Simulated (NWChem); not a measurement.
C$_{2}$H$_{4}$GeO$_{2}$; SMILES [OH][Ge@@H]1[CH]=C[O]1

```xyz
9

O     -0.4065     1.7945    -0.7182
Ge     0.0815     0.4015     0.2837
C      0.9972    -1.1377    -0.4369
C     -0.1754    -1.8150    -0.2459
O     -1.1926    -1.0502     0.2296
H     -0.4675     1.5372    -1.6580
H      0.2083     0.9963     1.7011
H      1.9790    -1.4829    -0.7769
H     -0.4016    -2.8859    -0.4169
```
Atoms are numbered in this order, from 1.

All runs: NWChem. Pople sets run with spherical d functions. STO-3G and 3-21G are far too small for this property and stand as cheap habits. The geometry was optimised at PBE-D3(BJ)/def2-SVP. B3LYP is NWChem's, with the RPA form of VWN correlation. Field at 589 nm.

| level | isotropic polarisability (bohr³) | anisotropy (bohr³) |
|---|---|---|
| B3LYP/STO-3G | 29.1 | 18.8 |
| B3LYP/6-31G* | 49.3 | 21.8 |
| B3LYP/def2-SVP | ___ | 21.6 |
| B3LYP/def2-SVPD | 61.2 | 19.7 |

### Question
What belongs in the gaps?

### Answer

- B3LYP/def2-SVP, isotropic polarisability (bohr³): 50.4
